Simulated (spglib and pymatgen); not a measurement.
## Sc3PbC: a form to analyse

```
CELL_PARAMETERS angstrom
      4.55407     0.00000     0.00000
      0.00000     4.55407     0.00000
      0.00000     0.00000     4.55407
ATOMIC_POSITIONS crystal
  Sc 0.00000 0.50000 0.50000
  Sc 0.50000 0.00000 0.50000
  Sc 0.50000 0.50000 0.00000
  Pb 0.00000 0.00000 0.00000
  C  0.50000 0.50000 0.50000
```

Task: Compute the reciprocal basis b1, b2, b3 (a_i·b_j = 2π δ_ij).

Result: rows in 1/Å:
```
1.3797  0.0000  0.0000
0.0000  1.3797  0.0000
0.0000  0.0000  1.3797
```

Zone volume 2.626 Å⁻³.

Task: Reduce the Γ-centred 10×10×10 Monkhorst–Pack mesh by symmetry and time reversal: how many points are left?

Result: 56 of 1000.

Task: Which high-symmetry points and path would a band plot use?

Result: This is not unique; one that fits is the path of Hinuma et al. (seekpath, lattice type cP2): Γ–X, X–M, M–Γ, Γ–R, R–X, R–M.

```json
[
 {"point": "Γ", "k1": "0.0000", "k2": "0.0000", "k3": "0.0000"},
 {"point": "X", "k1": "0.0000", "k2": "0.5000", "k3": "0.0000"},
 {"point": "M", "k1": "0.5000", "k2": "0.5000", "k3": "0.0000"},
 {"point": "R", "k1": "0.5000", "k2": "0.5000", "k3": "0.5000"}
]
```

Structure: Materials Project mp-21035, relaxed with DFT. (spglib and pymatgen; tolerance 0.01 Å.)
